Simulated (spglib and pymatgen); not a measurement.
**Ta₃Ru₂: one structure**

This cell was written in a non-standard basis with a shifted origin.

```yaml
crystal:
  lattice:
    - [-10.35048, 12.35981, -0.92514]
    - [13.32694, -8.99468, 1.49724]
    - [2.04099, 1.56646, -1.90682]
  atoms:
    - { symbol: Ru, position: [0.97188, 0.55073, 0.24166] }
    - { symbol: Ru, position: [0.97188, 0.96883, 0.82356] }
    - { symbol: Ru, position: [0.97188, 0.35761, 0.43478] }
    - { symbol: Ru, position: [0.97188, 0.16195, 0.63044] }
    - { symbol: Ta, position: [0.47188, 0.75978, 0.53261] }
    - { symbol: Ta, position: [0.97188, 0.75978, 0.03261] }
    - { symbol: Ta, position: [0.47188, 0.56502, 0.72737] }
    - { symbol: Ta, position: [0.47188, 0.95454, 0.33785] }
    - { symbol: Ta, position: [0.47188, 0.15519, 0.13720] }
    - { symbol: Ta, position: [0.47188, 0.36437, 0.92802] }
```

Question: Reduce this cell to its standard setting and name the space group.

Answer: Tetragonal, point group 4/mmm, Pearson symbol tP10; the primitive cell holds 10 atoms. Sites, in one of the equivalent choices of origin:

Space group P4/mmm (No. 123); a = b = 3.2024 Å, c = 15.8271 Å, α = β = γ = 90.00°

```json
[
 {"atom": "Ta", "site": "2g", "symmetry": "4mm", "x": "0.0000", "y": "0.0000", "z": "0.1046"},
 {"atom": "Ta", "site": "2g", "symmetry": "4mm", "x": "0.0000", "y": "0.0000", "z": "0.3052"},
 {"atom": "Ta", "site": "1b", "symmetry": "4/mmm", "x": "0.0000", "y": "0.0000", "z": "0.5000"},
 {"atom": "Ta", "site": "1c", "symmetry": "4/mmm", "x": "0.5000", "y": "0.5000", "z": "0.0000"},
 {"atom": "Ru", "site": "2h", "symmetry": "4mm", "x": "0.5000", "y": "0.5000", "z": "0.2091"},
 {"atom": "Ru", "site": "2h", "symmetry": "4mm", "x": "0.5000", "y": "0.5000", "z": "0.4022"}
]
```

The structure is the DFT-relaxed one (GGA, GGA+U or r2SCAN) of Materials Project entry mp-1218044. Worked out with spglib and pymatgen to 0.01 Å.
